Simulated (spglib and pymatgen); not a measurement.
# Li₃Mg: a form to analyse

Here is the system:

```
Li3Mg
1.0
   -1.54809     4.99022     2.63432
    1.54809    -4.99022     2.63432
    1.54809     4.99022    -2.63432
Li Mg
3 1
Direct
  0.16584   0.66584   0.50000
  0.75195   0.00221   0.74974
  0.25247   0.00221   0.25026
  0.66307   0.66307   0.00000
```

### Question
Reduce this cell to its standard setting and name the space group.

### Answer
Orthorhombic, point group mm2, Pearson symbol oI8; the primitive cell holds 4 atoms. Sites, in one of the equivalent choices of origin:

Space group Imm2 (No. 44); a = 3.0962 Å, b = 9.9804 Å, c = 5.2686 Å, α = β = γ = 90.00°

| atom | site | symmetry | x | y | z |
|---|---|---|---|---|---|
| Li | 2b | mm2 | 0.5000 | 0.0000 | 0.1658 |
| Li | 4d | m.. | 0.0000 | 0.2503 | 0.0022 |
| Mg | 2a | mm2 | 0.0000 | 0.0000 | 0.6631 |

Structure: Materials Project mp-1094591, relaxed with DFT. (spglib and pymatgen; tolerance 0.01 Å.)
